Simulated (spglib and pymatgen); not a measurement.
NaSrBO3: a form to analyse

```cif
data_B4Na4O12Sr4
_chemical_formula_sum 'Na4 Sr4 B4 O12'
_space_group_name_H-M_alt 'P21/c'
_space_group_IT_number 14
_space_group_name_Hall '-P 2ybc'
_cell_length_a 5.39327
_cell_length_b 9.33740
_cell_length_c 6.12790
_cell_angle_alpha 90.000
_cell_angle_beta 100.255
_cell_angle_gamma 90.000
loop_
_space_group_symop_operation_xyz
  'x, y, z'
  '-x, -y, -z'
  '-x, y+1/2, -z+1/2'
  'x, -y+1/2, z+1/2'
loop_
_atom_site_label
_atom_site_type_symbol
_atom_site_symmetry_multiplicity
_atom_site_Wyckoff_symbol
_atom_site_fract_x
_atom_site_fract_y
_atom_site_fract_z
_atom_site_occupancy
Na1 Na 4 e 0.25654 0.24117 0.03516 1
Sr1 Sr 4 e 0.24666 0.58706 0.21513 1
B1 B 4 e 0.24606 0.92026 0.23714 1
O1 O 4 e 0.27617 0.06061 0.31301 1
O2 O 4 e 0.03708 0.84480 0.28015 1
O3 O 4 e 0.57667 0.35504 0.36910 1
```

Q: Which lines does a powder of this crystal give with Ag Kα radiation (λ = 0.560885 Å)?

A: Simulated powder pattern, Ag Kα, λ = 0.560885 Å (kinematic, ideal powder, no thermal factors, no anomalous dispersion; the 30 strongest lines at most, above 1 %, up to 2θ = 30°):

```json
[
 {"2θ (°)": "6.97", "d (Å)": "4.614", "I/Imax (%)": "27", "hkl": "(110)"},
 {"2θ (°)": "8.10", "d (Å)": "3.973", "I/Imax (%)": "57", "hkl": "(-1 1 1)"},
 {"2θ (°)": "8.71", "d (Å)": "3.692", "I/Imax (%)": "48", "hkl": "(021)"},
 {"2θ (°)": "9.41", "d (Å)": "3.418", "I/Imax (%)": "20", "hkl": "(111)"},
 {"2θ (°)": "10.67", "d (Å)": "3.015", "I/Imax (%)": "52", "hkl": "(002)"},
 {"2θ (°)": "11.82", "d (Å)": "2.724", "I/Imax (%)": "22", "hkl": "(-1 1 2)"},
 {"2θ (°)": "11.99", "d (Å)": "2.685", "I/Imax (%)": "100", "hkl": "(130)"},
 {"2θ (°)": "12.13", "d (Å)": "2.654", "I/Imax (%)": "51", "hkl": "(200)"},
 {"2θ (°)": "12.71", "d (Å)": "2.533", "I/Imax (%)": "31", "hkl": "(022)"},
 {"2θ (°)": "13.19", "d (Å)": "2.441", "I/Imax (%)": "11", "hkl": "(102)"},
 {"2θ (°)": "13.64", "d (Å)": "2.362", "I/Imax (%)": "41", "hkl": "(112)"},
 {"2θ (°)": "14.16", "d (Å)": "2.275", "I/Imax (%)": "68", "hkl": "(-2 2 1)"},
 {"2θ (°)": "14.80", "d (Å)": "2.177", "I/Imax (%)": "42", "hkl": "(041)"},
 {"2θ (°)": "14.88", "d (Å)": "2.166", "I/Imax (%)": "19", "hkl": "(032)"},
 {"2θ (°)": "15.34", "d (Å)": "2.101", "I/Imax (%)": "10", "hkl": "(-1 3 2)"},
 {"2θ (°)": "15.72", "d (Å)": "2.051", "I/Imax (%)": "31", "hkl": "(221)"},
 {"2θ (°)": "16.23", "d (Å)": "1.987", "I/Imax (%)": "25", "hkl": "(-2 2 2)"},
 {"2θ (°)": "16.41", "d (Å)": "1.965", "I/Imax (%)": "11", "hkl": "(013)"},
 {"2θ (°)": "16.48", "d (Å)": "1.957", "I/Imax (%)": "13", "hkl": "(-1 1 3)"},
 {"2θ (°)": "16.79", "d (Å)": "1.921", "I/Imax (%)": "14", "hkl": "(132)"},
 {"2θ (°)": "17.48", "d (Å)": "1.846", "I/Imax (%)": "29", "hkl": "(042)+(023)"},
 {"2θ (°)": "18.40", "d (Å)": "1.754", "I/Imax (%)": "11", "hkl": "(-3 1 1)"},
 {"2θ (°)": "18.56", "d (Å)": "1.739", "I/Imax (%)": "9.8", "hkl": "(-2 4 1)"},
 {"2θ (°)": "18.78", "d (Å)": "1.718", "I/Imax (%)": "13", "hkl": "(-1 5 1)"},
 {"2θ (°)": "18.89", "d (Å)": "1.709", "I/Imax (%)": "10", "hkl": "(222)"},
 {"2θ (°)": "19.40", "d (Å)": "1.665", "I/Imax (%)": "11", "hkl": "(151)"},
 {"2θ (°)": "19.61", "d (Å)": "1.647", "I/Imax (%)": "14", "hkl": "(-2 2 3)"},
 {"2θ (°)": "20.22", "d (Å)": "1.597", "I/Imax (%)": "10.0", "hkl": "(311)"},
 {"2θ (°)": "21.01", "d (Å)": "1.538", "I/Imax (%)": "17", "hkl": "(330)"},
 {"2θ (°)": "24.12", "d (Å)": "1.342", "I/Imax (%)": "22", "hkl": "(260)"}
]
```

Coordinates from mp-556695 of the Materials Project (computed, not measured). By spglib and pymatgen, symprec 0.01 Å.
